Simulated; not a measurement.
Potential energy curve for SMILES C(#N)C (C2H3N). The C1–H6 bond (C1 also carries C, H, H; H6 carries nothing else) is pulled apart rigidly from the PBE0/def2-TZVP optimised geometry.

Levels: UMP2 = MP2 on UHF/cc-pVTZ, frozen core; UCCSD(T) = unnamed code with CCSD(T) on UHF/cc-pVTZ, frozen core; MRCISD+Q = FIC MRCISD+Q on CASSCF(2,2)/cc-pVTZ, frozen core.

Energies relative to the lowest point of each curve near equilibrium, in kcal/mol:

```
R / Å   UMP2  UCCSD(T)
-----  -----  --------
0.88    25.9      26.2
0.93    13.4      13.6
1.00     3.5       3.7
1.09     0.0       0.0
1.13     0.7       0.6
1.16     1.9       1.7
1.22     5.5       5.2
1.26     8.8       8.2
1.64    53.2      47.3
1.98    99.5      79.9
2.15   108.0      92.4
2.72   117.3     110.5
```

Q: Estimate the MRCISD+Q values at these points.

A: 0.88: 26.1; 0.93: 13.5; 1.00: 3.7; 1.09: 0.0; 1.13: 0.6; 1.16: 1.7; 1.22: 5.2; 1.26: 8.3; 1.64: 47.3; 1.98: 77.6; 2.15: 88.5; 2.72: 107.4 (kcal/mol).

The unrestricted determinant behind UMP2, UCCSD(T) is spin-contaminated at 1.64 to 3.81 Å (<S²> up to 1.1, against 0.00 for a pure singlet).
